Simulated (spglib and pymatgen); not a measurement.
Data:

```
CELL_PARAMETERS angstrom
      5.57099    -5.48327     0.00000
      5.57099     5.48327     0.00000
     -2.81762     0.00000     6.33404
ATOMIC_POSITIONS crystal
  La 0.32450 0.82150 0.28720
  La 0.17850 0.67550 0.71280
  La 0.83410 0.32190 0.28120
  La 0.67810 0.16590 0.71880
  La 0.32010 0.31630 0.27670
  La 0.68370 0.67990 0.72330
  La 0.19240 0.16940 0.70840
  La 0.83060 0.80760 0.29160
  Ni 0.00090 0.99910 0.00000
  Ni 0.50370 0.49630 0.00000
  Ni 0.50840 0.99620 0.00810
  Ni 0.00380 0.49160 0.99190
  O  0.25300 0.98960 0.97740
  O  0.01040 0.74700 0.02260
  O  0.08620 0.52040 0.33810
  O  0.47960 0.91380 0.66190
  O  0.58940 0.58220 0.34220
  O  0.41780 0.41060 0.65780
  O  0.91860 0.43120 0.64770
  O  0.56880 0.08140 0.35230
  O  0.49960 0.74680 0.99030
  O  0.25320 0.50040 0.00970
  O  0.76340 0.00360 0.05480
  O  0.99640 0.23660 0.94520
  O  0.12740 0.87260 0.50000
  O  0.76050 0.49750 0.00750
  O  0.50250 0.23950 0.99250
  O  0.10510 0.13690 0.32860
  O  0.86310 0.89490 0.67140
```

### Question
Reduce this cell to its standard setting and name the space group.

### Answer
Monoclinic, point group 2, Pearson symbol mS58; the primitive cell holds 29 atoms. Sites, in one of the equivalent choices of origin:

Space group C2 (No. 5); a = 11.1420 Å, b = 10.9665 Å, c = 6.9325 Å, α = γ = 90.00°, β = 113.98°

| atom | site | symmetry | x | y | z |
|---|---|---|---|---|---|
| La | 4c | 1 | 0.0730 | 0.7485 | 0.2872 |
| La | 4c | 1 | 0.0780 | 0.2439 | 0.2812 |
| La | 4c | 1 | 0.1818 | 0.4981 | 0.7233 |
| La | 4c | 1 | 0.3191 | 0.4885 | 0.2916 |
| Ni | 2a | 2 | 0.0000 | 0.9991 | 0.0000 |
| Ni | 2a | 2 | 0.0000 | 0.4963 | 0.0000 |
| Ni | 4c | 1 | 0.2523 | 0.7439 | 0.0081 |
| O | 4c | 1 | 0.3787 | 0.3683 | 0.0226 |
| O | 4c | 1 | 0.3033 | 0.2171 | 0.3381 |
| O | 4c | 1 | 0.0858 | 0.4964 | 0.3422 |
| O | 4c | 1 | 0.1749 | 0.2563 | 0.6477 |
| O | 4c | 1 | 0.3768 | 0.1236 | 0.0097 |
| O | 4c | 1 | 0.3835 | 0.6201 | 0.0548 |
| O | 2b | 2 | 0.5000 | 0.3726 | 0.5000 |
| O | 4c | 1 | 0.1290 | 0.3685 | 0.0075 |
| O | 4c | 1 | 0.1210 | 0.0159 | 0.3286 |

Structure: Materials Project mp-556203, relaxed with DFT. Analysis: spglib and pymatgen, 0.01 Å.
